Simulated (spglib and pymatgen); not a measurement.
**NaTi2BiO6: a form to analyse**

Space group Cmm2 (No. 35); a = 7.7018 Å, b = 7.7889 Å, c = 4.2308 Å, α = β = γ = 90.00°

| atom | site | symmetry | x | y | z |
|---|---|---|---|---|---|
| Na | 2a | mm2 | 0.0000 | 0.0000 | 0.4350 |
| Ti | 4c | ..2 | 0.2500 | 0.2500 | 0.9772 |
| Bi | 2b | mm2 | 0.0000 | 0.5000 | 0.3886 |
| O | 4c | ..2 | 0.2500 | 0.2500 | 0.5596 |
| O | 4d | .m. | 0.2665 | 0.0000 | 0.0628 |
| O | 4e | m.. | 0.0000 | 0.2493 | 0.0786 |

### Question
List the spots of the zero-order Laue zone for the beam along [211].

### Answer
one of each Friedel pair, out to 0.98 1/Å (kinematic intensities, thin crystal, no double diffraction; above 0.5 % of the strongest):

```tsv
hkl	g (1/Å)	d (Å)	I (%)
1 -1 -1	0.299	3.348	44
1 -3 1	0.470	2.127	25
0 2 -2	0.538	1.859	64
2 -2 -2	0.597	1.674	100
1 1 -3	0.732	1.366	15
3 -5 -1	0.787	1.270	11
3 -3 -3	0.896	1.116	7.2
2 -6 2	0.940	1.063	36
1 -5 3	0.965	1.036	8.2
2 0 -4	0.980	1.020	31
```

Structure: Materials Project mp-1220903, relaxed with DFT. (spglib and pymatgen; tolerance 0.01 Å.)
